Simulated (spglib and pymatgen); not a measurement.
Ho$_{6}$Ni$_{2}$Sn: a form to analyse

An unreduced description of a crystal follows.

```
CELL_PARAMETERS angstrom
      0.00000     9.58713     0.00000
     -4.66448    -4.79356     5.01819
      0.00000     0.00000    10.03638
ATOMIC_POSITIONS crystal
  Ho 0.72252 0.26773 0.55933
  Ho 0.20873 0.65227 0.31100
  Ho 0.94285 0.07625 0.83323
  Ho 0.10706 0.03681 0.17479
  Ho 0.10706 0.03681 0.53111
  Ho 0.51887 0.22829 0.25721
  Ho 0.62085 0.65227 0.77944
  Ho 0.62085 0.65227 0.31100
  Ho 0.72252 0.26773 0.91565
  Ho 0.31071 0.07625 0.83323
  Ho 0.20873 0.65227 0.77944
  Ho 0.88673 0.22829 0.25721
  Ni 0.91479 0.65227 0.16558
  Ni 0.77235 0.65227 0.54522
  Ni 0.91479 0.65227 0.92486
  Ni 0.05723 0.65227 0.54522
  Sn 0.41479 0.65227 0.04522
  Sn 0.41479 0.65227 0.54522
```

Task: Determine the space group and list the independent atoms.

Result: Orthorhombic, point group mmm, Pearson symbol oI36; the primitive cell holds 18 atoms. Sites, in one of the equivalent choices of origin:

Space group Immm (No. 71); a = 9.3290 Å, b = 9.5871 Å, c = 10.0364 Å, α = β = γ = 90.00°

```tsv
atom	site	symmetry	x	y	z
Ho	8l	m..	0.0000	0.2061	0.2342
Ho	8n	..m	0.2880	0.1839	0.0000
Ho	8m	.m.	0.3077	0.0000	0.3218
Ni	4g	m2m	0.0000	0.3576	0.0000
Ni	4j	mm2	0.5000	0.0000	0.1204
Sn	2c	mmm	0.0000	0.0000	0.5000
Sn	2a	mmm	0.0000	0.0000	0.0000
```

The structure is the DFT-relaxed one (GGA, GGA+U or r2SCAN) of Materials Project entry mp-1189081. By spglib and pymatgen, symprec 0.01 Å.
